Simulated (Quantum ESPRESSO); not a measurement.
Worked example: self-consistent single point of KF (I4mm, 2 atoms in the cell) in Quantum ESPRESSO.

Method: PBE, GBRV 1.5 ultrasoft (PBE) pseudopotentials (plane waves; Quantum ESPRESSO).

```xyz
2
Lattice="0.0000 2.6884 2.6884 2.6884 0.0000 2.6884 2.6884 2.6884 0.0000" Properties=species:S:1:pos:R:3 pbc="T T T"
K      0.0000     0.0000     0.0500
F      2.6884     2.6884     2.6884
```

Reference input (self-consistent single point, DFT, PBE, plane waves, GBRV 1.5 ultrasoft (PBE) pseudopotentials): ecutwfc = 40 Ry; ecutrho = 200 Ry; occupations = smearing; smearing = fd; degauss = 0.0036749 Ry; potentials = {K: k_pbe_v1.4.uspp.F.UPF, F: f_pbe_v1.4.uspp.F.UPF}; K_POINTS = automatic 8 8 8 0 0 0; conv_thr = 1e-09 Ry; mixing_beta = 0.7. This run's input differs from it in these lines:

```diff
@@ -29,3 +29,3 @@
 K_POINTS automatic
-8 8 8  0 0 0
+12 12 12  1 1 1
 CELL_PARAMETERS bohr
```

Log, with long lists cut:

```
     Self-consistent Calculation

     iteration #  1     ecut=    40.00 Ry     beta= 0.70

     Threshold (ethr) on eigenvalues was too large:
     Diagonalizing with lowered threshold

     total energy              =    -105.79991852 Ry
     estimated scf accuracy    <       0.12763809 Ry

     iteration #  2     ecut=    40.00 Ry     beta= 0.70

     total energy              =    -105.82267383 Ry
     estimated scf accuracy    <       0.08964434 Ry

     iteration #  3     ecut=    40.00 Ry     beta= 0.70

     total energy              =    -105.84493645 Ry
     estimated scf accuracy    <       0.00475623 Ry

   [... 5 blocks of this kind left out ...]

     iteration #  9     ecut=    40.00 Ry     beta= 0.70

     total energy              =    -105.84632872 Ry
     estimated scf accuracy    <          4.7E-09 Ry

     iteration # 10     ecut=    40.00 Ry     beta= 0.70
     End of self-consistent calculation

     Number of k-points >= 100: set verbosity='high' to print the bands.

     the Fermi energy is     5.2412 ev

!    total energy              =    -105.84632872 Ry
     estimated scf accuracy    <          2.9E-10 Ry
     smearing contrib. (-TS)   =       0.00000000 Ry
     internal energy E=F+TS    =    -105.84632872 Ry

     convergence has been achieved in  10 iterations

     Forces acting on atoms (cartesian axes, Ry/au):

     atom    1 type  1   force =     0.00000000   -0.00000000   -0.00288029
     atom    2 type  2   force =    -0.00000000    0.00000000    0.00288029

     Total force =     0.004073     Total SCF correction =     0.000002

          total   stress  (Ry/bohr**3)                   (kbar)     P=       -4.37
  -0.00003234   0.00000000   0.00000000           -4.76        0.00        0.00
   0.00000000  -0.00003234   0.00000000            0.00       -4.76        0.00
   0.00000000   0.00000000  -0.00002443            0.00        0.00       -3.59

   JOB DONE.
```

The run converged in 10 iterations. Against the reference run the free energy is nearly the same (within 1 meV/atom), the pressure stays at -0.44 GPa, the largest force stays at 0.074 eV/Å and the gap on the mesh goes from 6.079 to 6.134 eV.

The starting cell has typed, rounded lattice constants, without a prior relaxation at this level. Its lattice was rescaled by up to half a per cent. One atom was moved a little off its site on purpose. The shifted mesh does not hold Γ, so a gap read on it misses any band edge there.

Cost on one core of a shared machine: roughly 2 min.
